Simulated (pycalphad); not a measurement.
Source of the numbers: pycalphad with the COST 507 light-alloy database (1999); pressure 1 atm. No gas phase is included, though pure Mn would boil below 2127 °C. The database dates from 1999; later assessments differ in places, in temperatures and in the compounds included. Kinetics are ignored, which matters at the lower temperatures.

Molar enthalpy of Mn-2.6Cr (at.%) in equilibrium (SER reference):

| T (°C) | H (kJ/mol) | phases |
|---|---|---|
| 2127 | 104.77 | liquid |
| 1977 | 97.56 | liquid |
| 1827 | 90.36 | liquid |
| 1677 | 83.15 | liquid |
| 1527 | 75.96 | liquid |
| 1377 | 68.77 | liquid |
| 1302 | 65.19 | liquid |
| 1227 | 48.49 | bcc |
| 1152 | 45.08 | bcc |
| 1077 | 37.96 | β-Mn |
| 927 | 32.02 | β-Mn |
| 777 | 26.36 | β-Mn |
| 627 | 18.39 | α-Mn |
| 477 | 13.10 | α-Mn |
| 327 | 8.16 | α-Mn |

Cooling from 1302 °C to 1227 °C, across the freezing range, releases 16.7 kJ/mol, or 304 J/g. The slope is 48 J/(mol K) in the liquid and 45 J/(mol K) just below the solidus, where it includes any heat of precipitation. Liquidus 1249 °C, solidus 1249 °C. Changes were sought between steps of 75 K, so a narrower field can be missed.
